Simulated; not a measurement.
The program is run on Ta (I4_1/amd, 2 atoms in the cell), and the run fails. The aim is a self-consistent single point with DFT, PBE, plane waves, default PAW files.

Cell that was meant: a = 3.8607 Å, b = 3.8607 Å, c = 3.8607 Å, α = 97.44°, β = 97.44°, γ = 137.81°.

Part of the input:

Input for the program:
```yaml
  pseudopotentials: { kind: paw }
scf:
  occupations: { method: cold, width: 0.2 }
  max_iter: 3
output:
  forces: true
  eigenvalues: true
```

Output, abridged:

```
SCF iter   1: F=—  HF=-19862.811009 eV  |F-HF|=—  |Δ(HF+E_count)|=         —  Δρ=8.85e-3  dr2=1.43e-2  ethr=1.77e-3  ⟨swp⟩=4.4  Hψ=12202  notcnv=0
all-band conjugate gradients solve this SCF's bands
preconditioner: auto → Kerker (q_TF=auto, 2.584 Å⁻¹)
SCF iter   2: F=—  HF=-19862.809528 eV  |F-HF|=—  |Δ(HF+E_count)|=   1.48e-3  S|Δr|=    0.00e0  Δρ=5.19e-3  dr2=5.32e-3  ethr=5.49e-5  ⟨swp⟩=3.0  Hψ=6675  notcnv=0
SCF iter   3: F=—  HF=-19862.808560 eV  |F-HF|=—  |Δ(HF+E_count)|=   9.68e-4  S|Δr|=    0.00e0  Δρ=4.19e-4  dr2=4.10e-5  ethr=2.04e-5  ⟨swp⟩=3.0  Hψ=6757  notcnv=0
Error: did not converge after 3 iterations: dr2 = 4.10e-5 (threshold 1.00e-7), under the density mixer `msr1`, which `scf.mixing.algorithm: auto` chose by the deck's other keys (type `scf.mixing.algorithm: msr1` to keep it); raise `scf.max_iter`, which need not help a stalled SCF, or adjust the mixing (`scf.mixing`) or, under a smearing, its width (`scf.occupations.width`, in either direction: another width is another result); this SCF holds its density and magnetisation to the symmetry operations that it keeps, and cannot end on a state that breaks one of them: if the state sought breaks one, re-run with `crystal.symmetry.detect: false`, without `crystal.symmetry.time_reversal: [...]
```

What caused this, and what should be changed?

The fault is an iteration limit that is too low. The loop is cut before its threshold is met, so whatever is printed at the end is not self-consistent. To fix it, raise the limit, or leave it to the default. The run ended unconverged after 3 iterations.

The sound input it was made from differs as follows (other fixes are possible):
```diff
-  max_iter: 3
```

With that input, the run converged in 6 iterations: free energy E − TS (on the zero of these files) -19862.8086 eV; Fermi level (on the code's own zero) 19.00 eV; pressure 16.31 GPa (DFT, PBE, plane waves, default PAW files).

On the sound input: the starting cell was generated: these elements placed on a structure prototype, without a prior relaxation; it need not be a known phase or ordering of this composition. Its lattice was rescaled by a random factor within 2.5 % of one. Spin polarisation is off. With a pressure of about 16 GPa the cell is away from its equilibrium volume at this level. The program's pressure includes its estimate of the finite-basis (Pulay) stress.
